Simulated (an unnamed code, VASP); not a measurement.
# ZnH2S2 in two plane-wave programs

Aim: how closely do two programs agree when they are given the same cell, functional and k mesh? Of the first pair: The structure shown is the start of the unnamed-code relaxation below; VASP solves that cell, so the two are compared at the walk's first step.

Program: the unnamed code. Level of theory: plane waves, with VASP 6.6.1 beside it; PBE. Results are calculated unless marked as measured.

## Step 1: The structure

The cell holds 5 atoms: 1 Zn, 2 S and 2 H. Cell: a = 3.942 Å, b = 3.942 Å, c = 33.445 Å, α = 90.0°, β = 90.0°, γ = 62.1°. Vacuum lies along c. The height across the vacuum is the one that the program set for its solve, not the one typed.

## Step 2: unnamed code: relaxation, PBE

The unnamed code runs on its default PAW (the set named soft_2) files.

The two programs are compared at the cell with which this relaxation starts, whose forces are those of its first step.

input.yaml

```yaml
crystal:
  lattice:
    - [3.94244933, 0.0, 0.0]
    - [1.84706976, 3.48299298, 0.0]
    - [0.0, 0.0, 19.94594595]
  atoms:
    - { symbol: Zn, position: [0.0, 0.0, 0.5] }
    - { symbol: S, position: [0.35862698, 0.25933298, 0.43365282] }
    - { symbol: S, position: [0.74066702, 0.64137302, 0.56634718] }
    - { symbol: H, position: [0.46454959, 0.12078159, 0.37910964] }
    - { symbol: H, position: [0.87921841, 0.53545041, 0.62089036] }
  periodic: [true, true, false]
kpoints:
  mp_grid: { grid: [8, 8, 1] }
scf:
  occupations: { method: fermi_dirac, width: 0.05 }
hamiltonian:
  xc: pbe
  pseudopotentials: { kind: paw }
output:
  forces: true
  stress: true
relax:
  f_tol: 0.02
  max_steps: 50
  cell: {}
```

Command:

```console
> dft run input.yaml --threads 4 --pin off --max-ram 8192MiB --backend cpu --events-out ev --progress --plain --runs-dir out
```

Numbers of over 12 decimals in the logs are rounded to 6 here.

Log:

```text
Warning: crystal.periodic: the lattice vector that does not repeat stood 0.000° off the slab's normal, 19.946 Å along it as the deck builds it. The run solves the slab on a vector along the normal, 33.445 Å long, with every atom where it was (on the deck's vector they left 15.12 Å outside them, and the widest stretch free of ions among them is 1.32 Å). A fractional position that the run reports is one of the run's ce [...]
crystal.periodic: the lattice vector that does not repeat stood 0.000° off the slab's normal, 19.946 Å along it as the deck builds it. The run solves the slab on a vector along the normal, 33.445 Å long, with every atom where it was (on the deck's vector they left 15.12 Å outside them, and the widest stretch free of ions among them is 1.32 Å). A fractional position that the run reports is one of the run's cell, which [...]
Engine: dft, x86_64-unknown-linux-gnu
Pseudopotentials: kind: paw
Pseudopotential: Zn, paw, valence charge 12, recommended cutoff 420 eV (normal), Zn.paw
Pseudopotential: S, paw, valence charge 6, recommended cutoff 420 eV (normal), S.paw
Pseudopotential: H, paw, valence charge 1, recommended cutoff 420 eV (normal), H.paw
Functional definition: PBE
  parameter kappa = 0.804
  parameter beta = 0.066725
  exchange = pbe_x(kappa = kappa, mu = beta*pi^2/3)
  correlation = pbe_c(beta = beta)
Crystal: 5 atoms, lattice volume = 459.252 Å³
Basis set: ecut = 420 eV, 9063 PW (Γ), exchange–correlation on 54×54×450 points (8 copies of the dense FFT grid, shifted against one another)
Bands: 18, of which v1, the nominal top of the filled ones, is band 13 counted from 1 (12 counted from 0)
Symmetry: 2 space group operations
Space group: C2 (ITA 5), of the structure as read, at distance tolerance 7.7e-5 Å
k-points: 21 of 64 (time reversal used)
Non-local potential: Zn, projectors of the file, l = 0: 2, l = 1: 2, l = 2: 3, l = 3: 1
Non-local potential: S, projectors of the file, l = 0: 2, l = 1: 2, l = 2: 2
Non-local potential: H, projectors of the file, l = 0: 2, l = 1: 1
PAW form: soft (Blöchl's): semilocal exchange-correlation on the pseudo side does not see the compensation charge
PAW one-centre angular grid: Zn, 590 points (default); XC on 64 Gauss nodes
PAW one-centre angular grid: S, 110 points (default); XC on 64 Gauss nodes
PAW one-centre angular grid: H, 110 points (default); XC on 64 Gauss nodes
Initial density: superposition of atomic densities (neutral atoms: chi_scale 0, normalization atom), corrected by the library's trained network
Initial wavefunctions: pseudopotential atomic-orbital guess
[...]
SCF iter   2: F=—  HF=-5156.916192 eV  |F-HF|=—  |Δ(HF+E_count)|=   4.76e-4  Δρ=1.16e-3  dr2=2.92e-3  ethr=4.57e-5  ⟨swp⟩=1.0  Hψ=378  notcnv=0
SCF iter   3: F=—  HF=-5156.916940 eV  |F-HF|=—  |Δ(HF+E_count)|=   7.48e-4  Δρ=1.54e-4  dr2=8.90e-5  ethr=1.12e-5  ⟨swp⟩=2.7  Hψ=699  notcnv=0
SCF iter   4: F=—  HF=-5156.916847 eV  |F-HF|=—  |Δ(HF+E_count)|=   9.29e-5  Δρ=9.12e-5  dr2=2.86e-5  ethr=3.42e-7  ⟨swp⟩=3.6  Hψ=918  notcnv=0
SCF iter   5: F=—  HF=-5156.916838 eV  |F-HF|=—  |Δ(HF+E_count)|=   8.77e-6  Δρ=2.11e-5  dr2=2.08e-6  ethr=1.10e-7  ⟨swp⟩=2.3  Hψ=636  notcnv=0
SCF iter   6: F=-5156.916839 eV  HF=-5156.916839 eV  |F-HF|=8.99e-8  |Δ(HF+E_count)|=   8.17e-7  Δρ=4.73e-6  dr2=1.09e-7  ethr=1.25e-9  ⟨swp⟩=6.0  Hψ=1787  notcnv=0
SCF 17 converged in 6 iterations: F = -5156.916839 eV  dr2 = 1.09e-7
relax step  17: F+E_penalty+E_count = -5156.91683913 eV  Δ(F+E_penalty+E_count) = -1.007e-2 eV  max|allowed force component| = 1.033e-1 eV/Å  Δτ_max = 0.0772 Å  P = +0.212 N/m  Ω = 493.072 Å³  energy of the carried Pulay correction = -1.114e-3 eV  fix = [c, alpha, beta]  reactions: c +0.000 N/m; alpha -0.000, beta -0.000 N/m/rad  (6 SCF iters, dr2 threshold 3.26e-7 eV, accepted)
[...]
relax step  18: F+E_penalty+E_count = -5156.91782753 eV  Δ(F+E_penalty+E_count) = -9.884e-4 eV  max|allowed force component| = 2.839e-2 eV/Å  Δτ_max = 0.0198 Å  P = +0.049 N/m  Ω = 495.785 Å³  energy of the carried Pulay correction = -1.358e-3 eV  fix = [c, alpha, beta]  reactions: c +0.000 N/m; alpha -0.000, beta -0.000 N/m/rad  (5 SCF iters, dr2 threshold 5.00e-7 eV, accepted)
[...]
relax step  19: F+E_penalty+E_count = -5156.91799361 eV  Δ(F+E_penalty+E_count) = -1.661e-4 eV  max|allowed force component| = 1.797e-2 eV/Å  Δτ_max = 0.0134 Å  P = -0.007 N/m  Ω = 495.639 Å³  energy of the carried Pulay correction = -1.343e-3 eV  fix = [c, alpha, beta]  reactions: c -0.000 N/m; alpha +0.000, beta +0.000 N/m/rad  (6 SCF iters, dr2 threshold 5.04e-8 eV, accepted)
[...]
relax step  20: F+E_penalty+E_count = -5156.92059759 eV  Δ(F+E_penalty+E_count) = -2.604e-3 eV  max|allowed force component| = 1.830e-2 eV/Å  Δτ_max = 0.0000 Å  P = +0.002 N/m  Ω = 495.639 Å³  fix = [c, alpha, beta]  reactions: c +0.000 N/m; alpha -0.000, beta -0.000 N/m/rad  stress off target by 2.76e-2 N/m on what of the cell is left free  SCF on the basis re-selected at this cell (its energy is not comparable with the rows above)  (8 SCF iters)
basis re-selected at this cell: Δ(F+E_penalty+E_count) = -2.604e-3 eV, ΔP = +0.008 N/m vs the last step (what re-selecting the basis moved, of the pressure what is left beyond the Pulay correction that the steps carried, after the strain that the cell walked since its last selection, with what the two solves' SCF thresholds leave and, on support functions, any second-order correction that the steps lacked; it is no m [...]
SCF converged after 8 iterations
Free energy (F): -5156.920598 eV
Harris-Foulkes:  -5156.920598 eV  (|F-HF|=1.39e-9)
Internal energy: -5156.920598 eV  (E = F + TS)
E sigma→0 (E₀):  -5156.920598 eV
Fermi energy:    -4.381222 eV
--- Per-component energies (eV) ---
  E_band       = -292.880499
  E_kinetic    = 369.857366
  E_local      = -31393.251643  (includes V_loc(G=0)·N_el)
  E_nonlocal   = 674.658558
  E_hartree    = 15356.390835
  E_xc         = -347.971132
  E_vxc        = -248.027971  (∫ρ·V_xc dr)
  E_paw        = -3030.073454  (= ΣΔE_a)
  E_vpaw       = -408.895665  (= ΣTr[D̂ρ^β])
  E_aug_tail   = -0.002708  (compensation charges beyond the density's cutoff)
  E_ewald      = 13213.471579
  E_smearing   = -0.000000  (= −TS)
  E_closure    = 0.000000  (closes the sum)
  Σ components = -5156.920598   (vs F -5156.920598, Δ=0.00e0)
--- Forces (eV/Å), atoms counted from 1 ---
  atom   1  Zn     0.01100867    -0.01829889     0.00000000
  atom   2  S     -0.00776872     0.00705101     0.00147929
  atom   3  S     -0.00258957     0.01016680    -0.00147929
  atom   4  H      0.00039816     0.00097536     0.00401037
  atom   5  H     -0.00104823     0.00010521    -0.00401037
  max |Σ_I F_I| component: 4.98e-7 eV/Å
--- 2D stress c σ (N/m, compression-positive) ---
       -0.010653      -0.023031      -0.000000
       -0.023031       0.013774       0.000000
       -0.000000       0.000000       0.000000
  P = ½ c Tr σ = 0.0016 N/m
--- Relaxed structure (18 steps of the walk, 17 accepted, 2 SCFs on fresh bases) ---
  F+E_penalty+E_count = -5156.92059759 eV   max|allowed force component| = 1.830e-2 eV/Å   (the final SCF, on the basis selected at the relaxed cell)
  cell:  # Å, volume = 495.6391 Å³
    - [3.741855, -0.905124, 0]
    - [0.953449, 3.729834, 0]
    - [0, 0, 33.445090]
  atoms:
    - { symbol: Zn, position: [-0.160703, 0.160703, 0.298189] }
    - { symbol: S, position: [0.337877, 0.201286, 0.257321] }
    - { symbol: S, position: [0.798714, 0.662123, 0.339058] }
    - { symbol: H, position: [0.342868, -0.124306, 0.241690] }
    - { symbol: H, position: [1.124306, 0.657132, 0.354689] }
```

Wall time 46 s (4 threads of Intel Xeon 6975P-C (Granite Rapids), shared host); peak memory 0.78 GiB.

Reading the cycles: dr2 is the Hartree energy of the density residual (eV), the measure of convergence; HF is the Harris–Foulkes estimate of the energy, which meets the free energy F at convergence.

## Step 3: VASP: single point, PBE, start cell, pair 1

The same cell, functional, mesh and smearing now go to VASP, with its own data sets.

Lines of VASP's logs that name or quote its potential files are left out.

INCAR

```
SYSTEM = ZnH2S2
PREC = Accurate
ENCUT = 400
EDIFF = 1E-06
NELM = 120
ISMEAR = -1
SIGMA = 0.05
LREAL = .FALSE.
ALGO = Normal
GGA = PE
NBANDS = 19
LORBIT = 11
LWAVE = .FALSE.
LCHARG = .FALSE.
ISIF = 2
LDIPOL = .TRUE.
IDIPOL = 3
DIPOL = 0.5 0.5 0.298
LVHAR = .TRUE.
LASPH = .TRUE.
GGA_COMPAT = .FALSE.
EFERMI = MIDGAP
NELMDL = -8
KPAR = 2
```

POSCAR

```
ZnH2S2
1.0
    3.9424490000      0.0000000000      0.0000000000
    1.8470700000      3.4829930000      0.0000000000
    0.0000000000      0.0000000000     33.4450900000
Zn S H
1 2 2
Direct
    0.0000000000      0.0000000000      0.2981894502
    0.3586270382      0.2593329932      0.2586214000
    0.7406670315      0.6413730949      0.3377575004
    0.4645496182      0.1207814658      0.2260929781
    0.8792183810      0.5354504014      0.3702859224
```

KPOINTS

```
Automatic mesh
0
Gamma
8 8 1
0 0 0
```

The projector-augmented-wave data sets are Zn, S and H (PBE family, release 64).

Command:

```console
> mpirun -np 2 vasp_std
```

Log:

```text
[banner, memory and clock lines left out]
running    2 mpi-ranks, on    1 nodes
 distrk:  each k-point on    1 cores,    2 groups
 distr:  one band on    1 cores,    1 groups

 POSCAR found type information on POSCAR ZnS H
 POSCAR found :  3 types and       5 ions
 LDA part: xc-table for (Slater+PW92), standard interpolation
 POSCAR, INCAR and KPOINTS ok, starting setup
 FFT: planning ... GRIDC
 FFT: planning ... GRID_SOFT
 FFT: planning ... GRID
 WAVECAR not read
 entering main loop
       N       E                     dE             d eps       ncg     rms          rms(c)
DAV:   1     0.148164636713E+03    0.14816E+03   -0.77899E+03   870   0.777E+02
DAV:   2     0.399944071910E+01   -0.14417E+03   -0.14047E+03  1118   0.194E+02
DAV:   3    -0.173787523763E+02   -0.21378E+02   -0.21317E+02   935   0.753E+01
DAV:   4    -0.180545753014E+02   -0.67582E+00   -0.67527E+00  1112   0.156E+01
DAV:   5    -0.180638170986E+02   -0.92418E-02   -0.92402E-02  1092   0.190E+00
DAV:   6    -0.180641857880E+02   -0.36869E-03   -0.36867E-03  1107   0.354E-01
DAV:   7    -0.180642056287E+02   -0.19841E-04   -0.19840E-04  1137   0.747E-02
DAV:   8    -0.180642066531E+02   -0.10244E-05   -0.10244E-05  1128   0.147E-02    0.144E+01
DAV:   9    -0.167968710683E+02    0.12673E+01   -0.27135E+00  1220   0.368E+01    0.910E+00
DAV:  10    -0.166521028440E+02    0.14477E+00   -0.20051E+00  1083   0.912E+00    0.248E+00
DAV:  11    -0.166196261358E+02    0.32477E-01   -0.17974E-01  1092   0.440E+00    0.107E+00
DAV:  12    -0.166099255577E+02    0.97006E-02   -0.42267E-02  1097   0.257E+00    0.405E-01
DAV:  13    -0.166082788247E+02    0.16467E-02   -0.64074E-03  1190   0.166E+00    0.201E-01
DAV:  14    -0.166075194523E+02    0.75937E-03   -0.19780E-03  1126   0.457E-01    0.976E-02
[...]
DAV:  20    -0.166078855574E+02   -0.20454E-03   -0.39143E-06   965   0.113E-02    0.258E-03
DAV:  21    -0.166080236501E+02   -0.13809E-03   -0.59402E-06   953   0.104E-02    0.144E-03
DAV:  22    -0.166080683177E+02   -0.44668E-04   -0.14644E-06   875   0.920E-03    0.847E-04
DAV:  23    -0.166080940358E+02   -0.25718E-04   -0.94233E-07   819   0.514E-03    0.494E-04
DAV:  24    -0.166080996669E+02   -0.56312E-05   -0.15175E-07   877   0.170E-03    0.448E-04
DAV:  25    -0.166081046884E+02   -0.50214E-05   -0.13042E-07   777   0.126E-03    0.348E-04
DAV:  26    -0.166081064221E+02   -0.17338E-05   -0.53339E-08   811   0.876E-04    0.209E-04
DAV:  27    -0.166081069971E+02   -0.57498E-06   -0.74518E-09   827   0.448E-04
   1 F= -.16608107E+02 E0= -.16608107E+02  d E =-.212786E-12
```

Hardware: 2 MPI ranks of Intel Xeon Platinum 8488C (Sapphire Rapids), shared host.

[end of part 1 of 2]

[Lines on the potential files, build, host, timing and source positions are cut from VASP's logs without a mark.]

[Logs are printed without paths, hosts, clocks, repeated set-up lines and the standing remarks that a program may print on its own settings, such as how far it seeks lower states.]

[Hosts, paths, dates, database ids (printed as entryN), source tags and the programs' standing remarks are cut or masked in the printed files.]

[VASP runs that did not converge can be left out without a line of their own.]
